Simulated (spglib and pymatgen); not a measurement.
# Sr3Ru2O7 structure problem

```cif
data_O14Ru4Sr6
_chemical_formula_sum 'Sr6 Ru4 O14'
_space_group_name_H-M_alt 'I4/mmm'
_space_group_IT_number 139
_space_group_name_Hall '-I 4 2'
_cell_length_a 3.94830
_cell_length_b 3.94830
_cell_length_c 20.29498
_cell_angle_alpha 90.000
_cell_angle_beta 90.000
_cell_angle_gamma 90.000
loop_
_atom_site_label
_atom_site_type_symbol
_atom_site_symmetry_multiplicity
_atom_site_Wyckoff_symbol
_atom_site_fract_x
_atom_site_fract_y
_atom_site_fract_z
_atom_site_occupancy
Sr1 Sr 2 b 0.00000 0.00000 0.50000 1
Sr2 Sr 4 e 0.00000 0.00000 0.31617 1
Ru1 Ru 4 e 0.00000 0.00000 0.09758 1
O1 O 8 g 0.00000 0.50000 0.09651 1
O2 O 4 e 0.00000 0.00000 0.19570 1
O3 O 2 a 0.00000 0.00000 0.00000 1
```

Q: Treat the ions as point charges Sr +2, Ru +4, O -2: what are the Madelung potentials and the lattice sum per formula unit?

A: Ewald energy -399.73 eV per Sr3Ru2O7 (-38568 kJ/mol). Potentials: Sr (2b) -18.80 V, Sr (4e) -20.47 V, Ru (4e) -44.27 V, O (8g) 24.65 V, O (4e) 20.05 V, O (2a) 24.20 V (zero of potential: the cell average). This is the point-charge term alone, without repulsion, polarisation or covalency.

Structure: Materials Project mp-5868, relaxed with DFT. Analysis: spglib and pymatgen, 0.01 Å.
